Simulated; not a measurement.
Checking a run of the unnamed code on Sc3CuC (P1, 5 atoms in the cell). The aim is a self-consistent single point with DFT, revPBE, plane waves, default PAW files made with PBE.

Cell that was meant: a = 4.5499 Å, b = 4.5499 Å, c = 4.5499 Å, α = 90.00°, β = 90.00°, γ = 90.00°.

Part of the input:

```yaml
crystal:
  lattice:
    - [2.407682, 0.000000, 0.000000]
    - [0.000000, 2.407682, 0.000000]
    - [0.000000, 0.000000, 2.407682]
  atoms:
    - { symbol: Cu, position: [-0.002708, 0.008659, -0.011014] }
    - { symbol: C, position: [0.493320, 0.498976, 0.514000] }
```

Output (repeated stretches shortened):

```
WARN basis.ecutwfc = 420 eV, the default
WARN dft: RAYON_NUM_THREADS=1 ignored (pool sized by the plan → 1); use --threads N
   [... lines left out ...]
PAW frozen core: Sc, regenerated for the run's functional, and the local potential with it
Initial density: superposition of atomic densities (neutral atoms: chi_scale 0, normalization atom), corrected by the library's trained network
Initial wavefunctions: pseudopotential atomic-orbital guess
Eigensolver: davidson
Functional: x = revpbe(κ = 1.245, μ = 0.2195149727645171), c = pbe(β = 0.06672455060314922)
SCF iter   1: F=—  HF=-13085.368049 eV  |F-HF|=—  |Δ(HF+E_count)|=         —  Δρ=7.12e-1  dr2=5.38e1  ethr=1.77e-3  ⟨swp⟩=7.0  Hψ=28822  notcnv=0
all-band conjugate gradients solve this SCF's bands
preconditioner: auto → none
SCF iter   2: F=—  HF=-13075.866261 eV  |F-HF|=—  |Δ(HF+E_count)|=    9.50e0  S|Δr|=    0.00e0  Δρ=3.60e-1  dr2=1.24e1  ethr=1.77e-3  ⟨swp⟩=4.1  Hψ=16719  notcnv=0  defer=180
   [... lines left out ...]
SCF iter   8: F=—  HF=-13074.221552 eV  |F-HF|=—  |Δ(HF+E_count)|=   2.56e-5  S|Δr|=    0.00e0  Δρ=2.76e-4  dr2=9.74e-6  ethr=2.51e-7  ⟨swp⟩=3.7  Hψ=11713  notcnv=1  defer=174
SCF iter   9: F=—  HF=-13074.221555 eV  |F-HF|=—  |Δ(HF+E_count)|=   3.11e-6  S|Δr|=    0.00e0  Δρ=4.13e-5  dr2=1.14e-7  ethr=1.79e-10  ⟨swp⟩=16.7  Hψ=53961  notcnv=0
SCF iter  10: F=-13074.221555 eV  HF=-13074.221555 eV  |F-HF|=2.66e-9  |Δ(HF+E_count)|=   8.17e-8  S|Δr|=    0.00e0  Δρ=8.35e-6  dr2=3.98e-9  ethr=1.79e-10  ⟨swp⟩=9.3  Hψ=30279  notcnv=0
SCF 1 converged in 10 iterations: F = -13074.221555 eV  dr2 = 3.98e-9
Stability not checked (fill_not_monotonic)
Free energy (F): -13074.221555 eV
Internal energy: -13074.203830 eV  (E = F + TS)
E sigma→0 (E₀):  -13074.215647 eV
Entropy (-TS):   -0.017725 eV (-3.545 meV/atom)
Fermi energy:    71.116452 eV
--- Forces (eV/Å), atoms counted from 1 ---
  atom   1  Cu     0.37338024    -7.99513521     6.42837723
  atom   2  C     14.98943029     4.66198200   -11.01801517
  atom   3  Sc   -24.48554783     5.78874338    -7.78352775
   [... lines left out ...]
  atom   5  Sc     2.97716200    -8.37165432    -4.66559349
--- Stress (GPa, compression-positive) ---
     4531.841985       1.803614       8.073196
        1.803611    4501.368964      -6.945088
        8.073191      -6.945094    4536.851907
  P = ⅓ Tr σ = 4523.3543 GPa (45233.543 kbar)
  The stress holds the Pulay correction. Without it, at fixed plane waves, as pw.x and ABINIT print it: P = 4518.2980 GPa
```

Q: Is this run sound? If not, what is wrong?

A: The run is not sound. The fault is this: lattice multiplied by the bohr radius once too often. 1 bohr is 0.529 Å, so a mix-up scales every length by 1.89 or 0.529 and the volume by 6.75 or 0.148. To fix it, give the lengths in the unit that the key or card expects. The run converged in 10 iterations without an error; against the sound input the free energy goes up by 44.9 eV/atom, the pressure goes from -2.09 to 4523 GPa and the largest force goes from 0.559 to 26.34 eV/Å.

The sound input it was made from differs as follows (other fixes are possible):
```diff
-    - [2.407682, 0.000000, 0.000000]
-    - [0.000000, 2.407682, 0.000000]
-    - [0.000000, 0.000000, 2.407682]
+    - [4.549860, 0.000000, 0.000000]
+    - [0.000000, 4.549860, 0.000000]
+    - [0.000000, 0.000000, 4.549860]
```

With that input, the run converged in 8 iterations: free energy E − TS (on the zero of these files) -13298.9187 eV; Fermi level (on the code's own zero) 9.91 eV; pressure -2.09 GPa; largest force (vector length) 0.559 eV/Å (DFT, revPBE, plane waves, default PAW files made with PBE).

On the sound input: the starting cell was generated: these elements placed on a structure prototype, without a prior relaxation; it need not be a known phase or ordering of this composition. Its atoms were displaced at random. Spin polarisation is off. The unnamed code's pressure includes its estimate of the finite-basis (Pulay) stress.

Keys are those of the unnamed code.
